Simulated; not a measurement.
Consider the energy of configuration A over configuration B. The value is E(A) − E(B).

Cell A: a layer of MoS2 (R3m), 28 atoms, hexagonal cell of 9.46 Å (77.5 Å²), symmetry P3m1 within 0.02 Å, 4.1 Å thick under 16 Å of vacuum, in-plane vectors held at the crystal's; planes from bottom to top: S9 | Mo9 | S9 | Rh, its two faces unlike (dipole correction applied); added, foreign or displaced atoms, above the top plane: Rh bound to 3 S at 2.20 Å; the host is a cell whose start was taken from, or built on, an entry of a structure database, and that this text hasn't matched to a measured one; partly filled levels (a metallic host or states in the gap) with PBE; spin state with PBE: net moment 1.0 μB a cell, k-point mesh 4×4×1.
```xyz
28
Lattice="9.4594 0.0000 0.0000 -4.7297 8.1921 0.0000 0.0000 0.0000 20.4306" Properties=species:S:1:pos:R:3 pbc="T T T"
S      0.0314     1.8386     7.9221
Mo     0.0012    -0.0007     9.4556
S     -0.0196     1.8091    11.0464
S     -1.5766     4.5201     7.8313
Mo    -1.5766     2.7321     9.4556
S     -1.5766     4.5722    10.9812
S     -3.1800     7.2974     7.8313
Mo    -3.1256     5.4773     9.3910
S     -3.1349     7.2713    10.9812
S      3.1531     1.8633     7.9403
Mo     3.1531    -0.0318     9.3910
S      3.1531     1.6071    11.1064
S      1.6137     4.5297     7.9403
Mo     1.5815     2.7335     9.5402
S      1.3918     4.6578    11.1064
S      0.0269     7.2974     7.8313
Mo    -0.0275     5.4773     9.3910
S     -0.0183     7.2713    10.9812
S      6.2749     1.8386     7.9221
Mo     6.3051    -0.0007     9.4556
S      6.3258     1.8091    11.0464
S      4.6926     4.5297     7.9403
Mo     4.7248     2.7335     9.5402
S      4.9145     4.6578    11.1064
S      3.1531     7.2456     7.9221
Mo     3.1531     5.4557     9.5402
S      3.1531     7.3045    11.0464
Rh     3.1531     3.6409    11.9345
```

Cell B: a layer of MoS2 (R3m), 28 atoms, hexagonal cell of 9.46 Å (77.5 Å²), symmetry P3m1 within 0.02 Å, 4.4 Å thick under 16 Å of vacuum, in-plane vectors held at the crystal's; planes from bottom to top: S9 | Mo9 | S9 | Rh, its two faces unlike (dipole correction applied); added, foreign or displaced atoms, above the top plane: Rh bound to 3 S at 2.24 Å; the host is a cell whose start was taken from, or built on, an entry of a structure database, and that this text hasn't matched to a measured one; partly filled levels (a metallic host or states in the gap) with PBE; spin state with PBE: net moment 1.0 μB a cell, k-point mesh 4×4×1.
```
CELL_PARAMETERS angstrom
      9.45938     0.00000     0.00000
     -4.72969     8.19206     0.00000
      0.00000     0.00000    20.43060
ATOMIC_POSITIONS crystal
  S  0.11424 0.22379 0.38712
  Mo 0.00002 0.99863 0.46238
  S  0.09752 0.21543 0.54253
  S  0.11082 0.55585 0.38522
  Mo 0.00002 0.33473 0.46238
  S  0.11089 0.55578 0.53932
  S  0.11082 0.88831 0.38522
  Mo 0.00000 0.66667 0.46251
  S  0.11089 0.88844 0.53932
  S  0.44288 0.22379 0.38712
  Mo 0.33194 0.99863 0.46238
  S  0.45124 0.21543 0.54253
  S  0.44288 0.55242 0.38712
  Mo 0.33333 0.33333 0.46389
  S  0.45124 0.56915 0.54253
  S  0.44420 0.88877 0.38536
  Mo 0.33194 0.66664 0.46238
  S  0.44419 0.88876 0.53897
  S  0.77790 0.22247 0.38536
  Mo 0.66667 0.00000 0.46230
  S  0.77790 0.22248 0.53897
  S  0.77836 0.55585 0.38522
  Mo 0.66804 0.33473 0.46238
  S  0.77822 0.55578 0.53932
  S  0.77790 0.88877 0.38536
  Mo 0.66804 0.66664 0.46238
  S  0.77790 0.88876 0.53897
  Rh 0.33333 0.33333 0.59840
```

Computed with an electronic-structure code (plane waves, PAW), the program's default PAW set, cutoff 420 eV, 500 eV for r2SCAN. The structures are at rest with PBE+D3(BJ), within the held lattices; other levels are single points on them. HSE06 runs on coarser k-point meshes, mended by the PBE difference between the two meshes. Some cells are metallic or hold partly filled levels, where a hybrid on a coarse mesh is less sure. Neutral cells; Fermi-Dirac smearing of at most 0.05 eV in the solids, energies taken to zero width. The lattices are those relaxed with PBE+D3(BJ), so at other levels the solids can be strained, which adds to the spread. Larger cells are relaxed from a start prepared with the learned potential CHGNet till forces fall under 0.03 eV/Å, which some starts already meet. A dispersion term (D3(BJ), or D4 for r2SCAN) was computed beside these levels and is taken off wherever the name lacks it. The PAW files were made for PBE and serve at the other functionals too. Space groups of crystals are read within 0.01 Å. Nuclei at rest; no vibrational terms. Cells are local rest points, mostly with their start's symmetry. The d electrons get no Hubbard U. No search over spin orders was made beyond those shown. Values are for these cell sizes. Cell A has symmetry P3m1 within 0.02 Å and got no random move, so less symmetric positions, which may lie lower, weren't tried. Cell B has symmetry P3m1 within 0.02 Å and got no random move, so less symmetric positions, which may lie lower, weren't tried.

Give the value at the level r2SCAN.

0.82 eV for A less B, so B lies lower.

How does the value move with the functional?


| Method | value (eV) | less r2SCAN |
|---|---|---|
| PBE | 0.75 | -0.07 |
| PBE+D3(BJ) | 0.71 | -0.11 |
| r2SCAN+D4 | 0.78 | -0.04 |
| HSE06 | 0.91 | 0.09 |

The levels shown span 0.20 eV, from PBE+D3(BJ) (0.71) to HSE06 (0.91).

The program is a quantum-chemistry and plane-wave code.
